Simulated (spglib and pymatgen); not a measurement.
**InCu(WO$_{4}$)$_{2}$ in C2/c**

Space group C2/c (No. 15); a = 9.7712 Å, b = 11.8397 Å, c = 5.0839 Å, α = 90.00°, β = 92.23°, γ = 90.00°

```
atom  site  symmetry       x       y       z
----  ----  --------  ------  ------  ------
In      4e         2  0.0000  0.1674  0.2500
Cu      4e         2  0.0000  0.6503  0.2500
W       8f         1  0.2446  0.4147  0.2441
O       8f         1  0.1280  0.1830  0.6029
O       8f         1  0.1452  0.5502  0.0557
O       8f         1  0.1189  0.3140  0.0950
O       8f         1  0.1438  0.0531  0.0678
```

Q: Do the factor-group analysis of the Γ-point phonons.

A: Point group 2/m, 24 atoms in the primitive cell, 72 modes. Γ = 17Ag + 19Bg + 17Au + 19Bu. Acoustic: Au + 2Bu. IR active: 16Au + 17Bu. Raman active: 17Ag + 19Bg. Silent: none. (Labels as in phonopy's character tables, standard setting.)

Structure: Materials Project mp-672012, relaxed with DFT. (spglib and pymatgen; tolerance 0.01 Å.)
